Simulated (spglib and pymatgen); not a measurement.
```yaml
crystal:
  lattice:
    - [13.95502, -1.65654, 0.00000]
    - [13.95502, 1.65654, 0.00000]
    - [-1.18509, 0.00000, 6.53337]
  atoms:
    - { symbol: Ta, position: [0.36982, 0.36982, 0.23918] }
    - { symbol: Ta, position: [0.76688, 0.76688, 0.03336] }
    - { symbol: Ta, position: [0.16735, 0.16735, 0.83500] }
    - { symbol: Ta, position: [0.56111, 0.56111, 0.62257] }
    - { symbol: Mo, position: [0.96742, 0.96742, 0.43468] }
    - { symbol: S, position: [0.51447, 0.51447, 0.28199] }
    - { symbol: S, position: [0.71615, 0.71615, 0.68646] }
    - { symbol: S, position: [0.11533, 0.11533, 0.49260] }
    - { symbol: S, position: [0.91828, 0.91828, 0.09255] }
    - { symbol: S, position: [0.31775, 0.31775, 0.89232] }
    - { symbol: S, position: [0.88562, 0.88562, 0.51478] }
    - { symbol: S, position: [0.28524, 0.28524, 0.31317] }
    - { symbol: S, position: [0.68333, 0.68333, 0.11293] }
    - { symbol: S, position: [0.08333, 0.08333, 0.90607] }
    - { symbol: S, position: [0.48123, 0.48123, 0.70944] }
```

Problem. Give the reciprocal lattice vectors (with 2π) and the volume of the Brillouin zone.

Solution. rows in 1/Å:
```
 0.2251  -1.8965   0.0408
 0.2251   1.8965   0.0408
 0.0000   0.0000   0.9617
```

Zone volume 0.8212 Å⁻³.

Problem. How many irreducible k-points remain of a Γ-centred 10×10×6 mesh, with time reversal?

Solution. 172 of 600.

Structure: Materials Project mp-1218028, relaxed with DFT. Analysis: spglib and pymatgen, 0.01 Å.
